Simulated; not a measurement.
These are PBE0-D3(BJ)/def2-TZVP values and carry that method's errors. No frequencies were computed at this level.

Input for the program:
```yaml
crystal:
  periodic: [false, false, false]
  atoms:
    - { symbol: C, position_ang: [-0.591213, 1.047656, 0.197595] }
    - { symbol: C, position_ang: [-0.23796, -0.396525, -0.157693] }
    - { symbol: C, position_ang: [1.260418, -0.562143, -0.382632] }
    - { symbol: O, position_ang: [-0.88565, -0.806875, -1.347634] }
    - { symbol: H, position_ang: [-0.06713, 1.351202, 1.099604] }
    - { symbol: H, position_ang: [-0.303608, 1.709134, -0.61668] }
    - { symbol: H, position_ang: [-1.662057, 1.151319, 0.368956] }
    - { symbol: H, position_ang: [-0.552244, -1.055032, 0.671297] }
    - { symbol: H, position_ang: [1.583188, 0.091356, -1.188669] }
    - { symbol: H, position_ang: [1.476291, -1.588704, -0.664722] }
    - { symbol: H, position_ang: [1.807974, -0.316154, 0.522608] }
    - { symbol: H, position_ang: [-1.828018, -0.625237, -1.268597] }
basis:
  gaussian: { orbitals: def2-tzvp }
hamiltonian:
  xc: pbe0
  dispersion: d3bj
relax:
  max_steps: 150
```

Output:

```
Functional definition: PBE0
1043 factors; their error is unknown
mean field evaluation 1: about -5275.0764 eV, gradient 6.7e1 eV
mean field evaluation 2: about -5270.4555 eV, gradient 8.1e1 eV
mean field evaluation 4: about -5284.5533 eV, gradient 3.8e0 eV
mean field evaluation 8: about -5284.5791 eV, gradient 4.3e-2 eV
mean field evaluation 16: about -5284.5631 eV, gradient 1.1e-4 eV
mean field -5284.56311899 eV, -194.2041126172 hartree, gradient 1.3e-5 eV, S^2 0.000000; 0 other end points of the search recorded, 0 dependent functions left out
reference -5284.56314881 eV, -194.2041137133 hartree; 17, 17 occupied and 155, 155 virtual orbitals, 1043 factors
relax step   1: F+E_penalty+E_count = -5284.72859770 eV  Δ(F+E_penalty+E_count) = +0.000e0 eV  max|allowed force component| = 6.380e-1 eV/Å  Δτ_max = 0.0000 Å  (28 SCF iters, accepted)
these checks for a lower state are left out or cut short: starts, cluster_reference, orbital_swaps, neighbouring_geometries, increment
1043 factors; their error is unknown
mean field -5284.57170432 eV, -194.2044281223 hartree, gradient 1.2e-5 eV, S^2 0.000000; 0 other end points of the search recorded, 0 dependent functions left out
reference -5284.57173417 eV, -194.2044292194 hartree; 17, 17 occupied and 155, 155 virtual orbitals, 1043 factors
relax step   2: F+E_penalty+E_count = -5284.73714494 eV  Δ(F+E_penalty+E_count) = -8.547e-3 eV  max|allowed force component| = 2.604e-1 eV/Å  Δτ_max = 0.0172 Å  (30 SCF iters, accepted)
these checks for a lower state are left out or cut short: starts, cluster_reference, orbital_swaps, neighbouring_geometries, increment
1043 factors; their error is unknown
mean field evaluation 32: about -5284.5733 eV, gradient 1.2e-5 eV
mean field -5284.57333017 eV, -194.2044878711 hartree, gradient 1.2e-5 eV, S^2 0.000000; 0 other end points of the search recorded, 0 dependent functions left out
reference -5284.57336003 eV, -194.2044889685 hartree; 17, 17 occupied and 155, 155 virtual orbitals, 1043 factors
relax step   3: F+E_penalty+E_count = -5284.73887994 eV  Δ(F+E_penalty+E_count) = -1.735e-3 eV  max|allowed force component| = 3.336e-2 eV/Å  Δτ_max = 0.0078 Å  (32 SCF iters, accepted)
these checks for a lower state are left out or cut short: starts, cluster_reference, orbital_swaps, neighbouring_geometries, increment
1043 factors; their error is unknown
mean field -5284.57354828 eV, -194.2044958866 hartree, gradient 1.2e-5 eV, S^2 0.000000; 0 other end points of the search recorded, 0 dependent functions left out
reference -5284.57357814 eV, -194.2044969839 hartree; 17, 17 occupied and 155, 155 virtual orbitals, 1043 factors
relax step   4: F+E_penalty+E_count = -5284.73901855 eV  Δ(F+E_penalty+E_count) = -1.386e-4 eV  max|allowed force component| = 2.081e-2 eV/Å  Δτ_max = 0.0046 Å  (31 SCF iters, accepted)
these checks for a lower state are left out or cut short: starts, cluster_reference, orbital_swaps, neighbouring_geometries, increment
1043 factors; their error is unknown
mean field -5284.57360006 eV, -194.2044977895 hartree, gradient 1.2e-5 eV, S^2 0.000000; 0 other end points of the search recorded, 0 dependent functions left out
reference -5284.57362991 eV, -194.2044988867 hartree; 17, 17 occupied and 155, 155 virtual orbitals, 1043 factors
relax step   5: F+E_penalty+E_count = -5284.73905897 eV  Δ(F+E_penalty+E_count) = -4.043e-5 eV  max|allowed force component| = 5.159e-3 eV/Å  Δτ_max = 0.0036 Å  (31 SCF iters, accepted)
1043 factors; their error is unknown
mean field evaluation 64: about -5284.5736 eV, gradient 7.8e-3 eV
mean field -5284.57360006 eV, -194.2044977895 hartree, gradient 1.2e-5 eV, S^2 0.000000; 1 other end points of the search recorded, 0 dependent functions left out
reference -5284.57362991 eV, -194.2044988867 hartree; 17, 17 occupied and 155, 155 virtual orbitals, 1043 factors
Total energy: -5284.73908883 eV, -194.2105793897 hartree
Atom 0 at    -0.591548     1.042903     0.197999 Å, force     0.000595     0.001686    -0.000569 eV/Å
Atom 1 at    -0.232327    -0.387237    -0.157058 Å, force    -0.002974    -0.003431     0.000363 eV/Å
Atom 2 at     1.250328    -0.566531    -0.387444 Å, force     0.002565     0.000012     0.000043 eV/Å
Atom 3 at    -0.880310    -0.797815    -1.351884 Å, force     0.001815     0.005159    -0.001232 eV/Å
Atom 4 at    -0.090873     1.356076     1.117487 Å, force     0.000596    -0.002086     0.000237 eV/Å
Atom 5 at    -0.292794     1.717915    -0.608006 Å, force     0.000745    -0.000321    -0.000705 eV/Å
Atom 6 at    -1.669073     1.151592     0.355033 Å, force     0.000739    -0.001638    -0.001309 eV/Å
Atom 7 at    -0.541541    -1.045519     0.669781 Å, force    -0.000408     0.001133    -0.000980 eV/Å
Atom 8 at     1.586142     0.084556    -1.198386 Å, force    -0.001625     0.000232    -0.000755 eV/Å
Atom 9 at     1.470561    -1.598898    -0.663806 Å, force    -0.001981     0.000373     0.000914 eV/Å
Atom 10 at     1.813766    -0.319275     0.514527 Å, force    -0.000158     0.001272     0.000893 eV/Å
Atom 11 at    -1.822340    -0.637770    -1.254809 Å, force     0.000091    -0.002391     0.003100 eV/Å
Dipole moment:    -0.147555     0.136454     0.263400 e Å
```

Cost: very roughly 29 core-seconds.
